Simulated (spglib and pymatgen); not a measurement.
This cell was written in a non-standard basis with a shifted origin.

```cif
data_Al4F24Li4Sr4
_chemical_formula_sum 'Al4 F24 Li4 Sr4'
_space_group_name_H-M_alt 'P 1'
_space_group_IT_number 1
_cell_length_a 14.36746
_cell_length_b 5.03998
_cell_length_c 10.05180
_cell_angle_alpha 59.907
_cell_angle_beta 69.715
_cell_angle_gamma 110.676
loop_
_space_group_symop_operation_xyz
  'x, y, z'
loop_
_atom_site_label
_atom_site_type_symbol
_atom_site_fract_x
_atom_site_fract_y
_atom_site_fract_z
_atom_site_occupancy
Al1 Al 0.33384 0.65178 0.16304 1
Al2 Al 0.83464 0.33978 0.49684 1
Al3 Al 0.33464 0.67438 0.66224 1
Al4 Al 0.83384 0.31718 0.99764 1
F1 F 0.23224 0.40798 0.12864 1
F2 F 0.43744 0.83818 0.71564 1
F3 F 0.93624 0.58358 0.53124 1
F4 F 0.93414 0.53068 0.04184 1
F5 F 0.93344 0.21848 0.90214 1
F6 F 0.73224 0.80138 0.23524 1
F7 F 0.73434 0.83728 0.74164 1
F8 F 0.73104 0.15338 0.94424 1
F9 F 0.73054 0.37748 0.12244 1
F10 F 0.23434 0.46088 0.61804 1
F11 F 0.43794 0.61408 0.53744 1
F12 F 0.23504 0.77308 0.75774 1
F13 F 0.43344 0.56128 0.05934 1
F14 F 0.43284 0.84248 0.21384 1
F15 F 0.93284 0.80748 0.74884 1
F16 F 0.73504 0.43028 0.60054 1
F17 F 0.93794 0.23648 0.41504 1
F18 F 0.43414 0.15428 0.91824 1
F19 F 0.23564 0.18408 0.91104 1
F20 F 0.43624 0.19018 0.42464 1
F21 F 0.93744 0.81598 0.23784 1
F22 F 0.23104 0.17558 0.42204 1
F23 F 0.73564 0.14908 0.44604 1
F24 F 0.23054 0.75508 0.24484 1
Li1 Li 0.33064 0.33448 0.49964 1
Li2 Li 0.83784 0.65708 0.16024 1
Li3 Li 0.83064 0.66668 0.66744 1
Li4 Li 0.33784 0.32488 0.99244 1
Sr1 Sr 0.08424 0.48878 0.09054 1
Sr2 Sr 0.08424 0.50278 0.56934 1
Sr3 Sr 0.58424 0.50998 0.56934 1
Sr4 Sr 0.58424 0.48158 0.09054 1
```

### Question
Reduce this cell to its standard setting and name the space group.

### Answer
Monoclinic, point group 2/m, Pearson symbol mP36; the primitive cell holds 36 atoms. Sites, in one of the equivalent choices of origin:

Space group P2₁/c (No. 14); a = 5.040 Å, b = 8.697 Å, c = 10.250 Å, α = 90.00°, β = 90.18°, γ = 90.00°

```
atom  site  symmetry       x       y       z
----  ----  --------  ------  ------  ------
Li      4e         1  0.7380  0.4161  0.2536
Sr      4e         1  0.2536  0.2606  0.0000
Al      4e         1  0.2395  0.5827  0.2496
F       4e         1  0.1251  0.7389  0.1468
F       4e         1  0.4721  0.0612  0.3537
F       4e         1  0.6180  0.2325  0.1514
F       4e         1  0.0543  0.0786  0.1508
F       4e         1  0.0629  0.4467  0.1480
F       4e         1  0.3969  0.4382  0.3499
```

The structure is the DFT-relaxed one (GGA, GGA+U or r2SCAN) of Materials Project entry mp-1195827. By spglib and pymatgen, symprec 0.01 Å.
